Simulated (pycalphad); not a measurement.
CALPHAD calculation (pycalphad, COST 507 light-alloy database (1999)), 1 atm. The database dates from 1999; later assessments differ in places, in temperatures and in the compounds included. Amounts are mole fractions of atoms.

### Question
Compare equilibrium and Scheil-Gulliver solidification of Al-61.2Zn (at.%).

### Answer
Both start at the liquidus, 759 K. In full equilibrium the last liquid goes at 674 K (range 85 K), and at 650 K the alloy holds fcc. With no diffusion in the solid (Scheil-Gulliver, steps of 2 K) the liquid lasts to an invariant point at 654 K (range 105 K), where the last 0.41 of it freezes; the solid then holds fcc 0.71, hcp (Zn) 0.29.

```json
[
 {"last step ahead of the change, T (K)": "759", "liquid left there": "1.00", "liquid composition there (at.%)": "61.2 Zn", "solids forming below it": "fcc"},
 {"last step ahead of the change, T (K)": "654", "liquid left there": "0.41", "liquid composition there (at.%)": "88.4 Zn", "solids forming below it": "fcc + hcp (Zn)"}
]
```
Solids once formed stay as they are in this model, so peritectic reactions do not proceed; the changes are located to one step.
